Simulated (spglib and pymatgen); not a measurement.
```cif
data_K4N8O24Pd2
_chemical_formula_sum 'K4 Pd2 N8 O24'
_space_group_name_H-M_alt 'P21/c'
_space_group_IT_number 14
_space_group_name_Hall '-P 2ybc'
_cell_length_a 8.00216
_cell_length_b 7.66150
_cell_length_c 9.60728
_cell_angle_alpha 90.000
_cell_angle_beta 99.495
_cell_angle_gamma 90.000
loop_
_atom_site_label
_atom_site_type_symbol
_atom_site_symmetry_multiplicity
_atom_site_Wyckoff_symbol
_atom_site_fract_x
_atom_site_fract_y
_atom_site_fract_z
_atom_site_occupancy
K1 K 4 e 0.34910 0.43610 0.16940 1
Pd1 Pd 2 a 0.00000 0.00000 0.00000 1
N1 N 4 e 0.18070 0.05200 0.28710 1
N2 N 4 e 0.67320 0.14750 0.03060 1
O1 O 4 e 0.15990 0.12190 0.15880 1
O2 O 4 e 0.08410 0.93680 0.31610 1
O3 O 4 e 0.30360 0.11220 0.37180 1
O4 O 4 e 0.79520 0.04670 0.09670 1
O5 O 4 e 0.54920 0.16870 0.09310 1
O6 O 4 e 0.31430 0.78710 0.08520 1
```

Problem. List the strongest reflections for neutron radiation (λ = 1.5401 Å).

Solution. Simulated powder pattern, neutron, λ = 1.5401 Å (kinematic, ideal powder, no thermal factors, coherent scattering alone; the 30 strongest lines at most, above 1 %, up to 2θ = 90°):

```json
[
 {"2θ (°)": "14.85", "d (Å)": "5.958", "I/Imax (%)": "66", "hkl": "(011)"},
 {"2θ (°)": "17.68", "d (Å)": "5.012", "I/Imax (%)": "43", "hkl": "(-1 1 1)"},
 {"2θ (°)": "19.56", "d (Å)": "4.534", "I/Imax (%)": "44", "hkl": "(111)"},
 {"2θ (°)": "20.18", "d (Å)": "4.395", "I/Imax (%)": "77", "hkl": "(-1 0 2)"},
 {"2θ (°)": "22.51", "d (Å)": "3.946", "I/Imax (%)": "48", "hkl": "(200)"},
 {"2θ (°)": "23.31", "d (Å)": "3.812", "I/Imax (%)": "52", "hkl": "(-1 1 2)"},
 {"2θ (°)": "25.05", "d (Å)": "3.552", "I/Imax (%)": "44", "hkl": "(021)"},
 {"2θ (°)": "25.36", "d (Å)": "3.508", "I/Imax (%)": "37", "hkl": "(210)"},
 {"2θ (°)": "25.72", "d (Å)": "3.459", "I/Imax (%)": "44", "hkl": "(-2 1 1)"},
 {"2θ (°)": "25.82", "d (Å)": "3.446", "I/Imax (%)": "55", "hkl": "(120)"},
 {"2θ (°)": "26.17", "d (Å)": "3.401", "I/Imax (%)": "41", "hkl": "(112)"},
 {"2θ (°)": "26.85", "d (Å)": "3.316", "I/Imax (%)": "51", "hkl": "(-1 2 1)"},
 {"2θ (°)": "28.15", "d (Å)": "3.166", "I/Imax (%)": "55", "hkl": "(121)"},
 {"2θ (°)": "28.36", "d (Å)": "3.143", "I/Imax (%)": "44", "hkl": "(211)"},
 {"2θ (°)": "29.96", "d (Å)": "2.979", "I/Imax (%)": "26", "hkl": "(022)"},
 {"2θ (°)": "30.58", "d (Å)": "2.920", "I/Imax (%)": "60", "hkl": "(013)"},
 {"2θ (°)": "32.83", "d (Å)": "2.725", "I/Imax (%)": "100", "hkl": "(-2 2 1)"},
 {"2θ (°)": "33.19", "d (Å)": "2.696", "I/Imax (%)": "22", "hkl": "(122)"},
 {"2θ (°)": "33.91", "d (Å)": "2.640", "I/Imax (%)": "27", "hkl": "(212)"},
 {"2θ (°)": "34.29", "d (Å)": "2.612", "I/Imax (%)": "24", "hkl": "(113)"},
 {"2θ (°)": "39.71", "d (Å)": "2.267", "I/Imax (%)": "24", "hkl": "(222)"},
 {"2θ (°)": "41.38", "d (Å)": "2.179", "I/Imax (%)": "24", "hkl": "(-3 2 1)"},
 {"2θ (°)": "54.77", "d (Å)": "1.674", "I/Imax (%)": "32", "hkl": "(241)"},
 {"2θ (°)": "55.07", "d (Å)": "1.666", "I/Imax (%)": "30", "hkl": "(-2 3 4)"},
 {"2θ (°)": "58.21", "d (Å)": "1.583", "I/Imax (%)": "23", "hkl": "(242)"},
 {"2θ (°)": "75.90", "d (Å)": "1.252", "I/Imax (%)": "30", "hkl": "(154)"},
 {"2θ (°)": "87.17", "d (Å)": "1.117", "I/Imax (%)": "31", "hkl": "(354)"},
 {"2θ (°)": "89.44", "d (Å)": "1.094", "I/Imax (%)": "26", "hkl": "(-7 2 1)"},
 {"2θ (°)": "89.45", "d (Å)": "1.094", "I/Imax (%)": "22", "hkl": "(-6 4 1)"},
 {"2θ (°)": "89.65", "d (Å)": "1.092", "I/Imax (%)": "24", "hkl": "(-2 5 6)"}
]
```

Coordinates from mp-1197132 of the Materials Project (computed, not measured). (spglib and pymatgen; tolerance 0.01 Å.)
